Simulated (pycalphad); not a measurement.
**Phase fractions of Al-13.44Mg (wt.%)**

All values are pycalphad results on the COST 507 light-alloy database (1999) (1 atm), not direct measurements. The data set is of 1999 and partly superseded. Amounts are mole fractions of atoms. Kinetics are ignored, which matters at the lower temperatures.

| T (°C) | LIQUID | FCC_A1 | ALMG_BETA |
|---|---|---|---|
| 627 | 1.000 | - | - |
| 587 | 0.949 | 0.051 | - |
| 547 | 0.474 | 0.526 | - |
| 507 | 0.209 | 0.791 | - |
| 467 | - | 1.000 | - |
| 427 | - | 1.000 | - |
| 387 | - | 0.909 | 0.091 |
| 347 | - | 0.836 | 0.164 |
| 307 | - | 0.781 | 0.219 |
| 267 | - | 0.739 | 0.261 |
| 227 | - | [?] | [?] |
| 187 | - | 0.681 | 0.319 |
| 147 | - | [?] | [?] |
| 107 | - | 0.648 | 0.352 |

Complete the blanks.


- 227, FCC_A1: 0.706
- 227, ALMG_BETA: 0.294
- 147, FCC_A1: 0.662
- 147, ALMG_BETA: 0.338

Database names, with the compositions (at.%) that they take in these runs: ALMG_BETA: Al 61 Mg 39. FCC_A1 is fcc.
